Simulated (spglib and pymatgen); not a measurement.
TaTl(CuS2)2 in Ama2

Space group Ama2 (No. 40); a = 7.516 Å, b = 18.827 Å, c = 5.578 Å, α = β = γ = 90.00°

```tsv
atom	site	symmetry	x	y	z
Ta	4b	m..	0.2500	0.1092	0.4951
Tl	4b	m..	0.7500	0.1815	0.3298
Cu	4b	m..	0.2500	0.1049	0.9958
Cu	4a	..2	0.0000	0.0000	0.5115
S	8c	1	0.0017	0.1041	0.7390
S	4b	m..	0.2500	0.2053	0.2439
S	4b	m..	0.2500	0.0068	0.2588
```

The cell is strained by +3 % along [100]; perpendicular directions and fractional coordinates are kept.

Q: What space group results, and how do the sites split?

A: Orthorhombic, point group mm2 (order 4, from 4), Pearson symbol oS32. Sites in one of the equivalent settings:

Space group Ama2 (No. 40); a = 7.742 Å, b = 18.827 Å, c = 5.578 Å, α = β = γ = 90.00°

```
atom  site  symmetry       x       y       z
----  ----  --------  ------  ------  ------
Ta      4b       m..  0.2500  0.1092  0.4951
Tl      4b       m..  0.7500  0.1815  0.3298
Cu      4b       m..  0.2500  0.1049  0.9958
Cu      4a       ..2  0.0000  0.0000  0.5115
S       8c         1  0.0017  0.1041  0.7390
S       4b       m..  0.2500  0.2053  0.2439
S       4b       m..  0.2500  0.0068  0.2588
```

Structure: Materials Project mp-9815, relaxed with DFT. By spglib and pymatgen, symprec 0.01 Å.
